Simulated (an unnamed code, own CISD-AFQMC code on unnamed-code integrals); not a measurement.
CH3AlO, SMILES `O[C][AlH2]` (singlet; the order of the spin states depends on the level) (charge 0, multiplicity 1). This singlet lies 0.09 eV below the relaxed triplet at the level frozen-core CCSD(T)/cc-pVTZ // PBE0-D3(BJ)/def2-TZVP (unnamed code); other levels give the other order.

Z-matrix (Å, degrees):
```
C
O 1 1.2681
H 2 0.9786 1 112.36
Al 1 1.8532 2 159.88 3 179.80
H 4 1.5809 1 114.55 2 97.10
H 4 1.5809 5 129.23 1 -163.73
```
Charge 0, multiplicity 1.

Frozen-core correlation energies in cc-pVDZ at a geometry from PBE0-D3(BJ)/def2-TZVP, on an HF energy of -356.27421 Ha (<S^2> = 0.00, restricted and unstable towards unrestricted orbitals). Wave-function levels are from the unnamed code, the walk from an own CISD-AFQMC code on the unnamed code integrals (time step 0.005/Ha, trial state from CCSD amplitudes, largest double 0.08).

| level | correlation energy (mHa) |
|---|---|
| MP2 | -366.8 |
| CCSD | -403.5 |
| CCSD(T) | -416.0 |
| CCSDT(Q) | -418.5 |

**Question.** What correlation energy does phaseless AFQMC give, and where does it lie among these levels?

**Answer.** -418.2 ± 0.4 mHa (one standard error). AFQMC minus each level: MP2 -51.4 mHa, CCSD -14.7 mHa, CCSD(T) -2.2 mHa, CCSDT(Q) +0.3 mHa.
